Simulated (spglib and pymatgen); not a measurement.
Si₅Rh₄ in P2₁/m

Space group P2₁/m (No. 11); a = 5.9420 Å, b = 3.5298 Å, c = 12.3426 Å, α = 90.00°, β = 100.12°, γ = 90.00°

| atom | site | symmetry | x | y | z |
|---|---|---|---|---|---|
| Si | 2e | m | 0.5130 | 0.2500 | 0.0773 |
| Si | 2e | m | 0.9776 | 0.2500 | 0.1400 |
| Si | 2e | m | 0.3622 | 0.2500 | 0.3638 |
| Si | 2e | m | 0.1056 | 0.2500 | 0.5771 |
| Si | 2e | m | 0.4667 | 0.7500 | 0.2235 |
| Rh | 2e | m | 0.6999 | 0.2500 | 0.4997 |
| Rh | 2e | m | 0.1079 | 0.7500 | 0.2735 |
| Rh | 2e | m | 0.7139 | 0.2500 | 0.2698 |
| Rh | 2e | m | 0.2091 | 0.7500 | 0.0503 |

### Question
Do the factor-group analysis of the Γ-point phonons.

### Answer
Point group 2/m, 18 atoms in the primitive cell, 54 modes. Γ = 18Ag + 9Bg + 9Au + 18Bu. Acoustic: Au + 2Bu. IR active: 8Au + 16Bu. Raman active: 18Ag + 9Bg. Silent: none. (Labels as in phonopy's character tables, standard setting.)

The structure is the DFT-relaxed one (GGA, GGA+U or r2SCAN) of Materials Project entry mp-568792. Analysis: spglib and pymatgen, 0.01 Å.
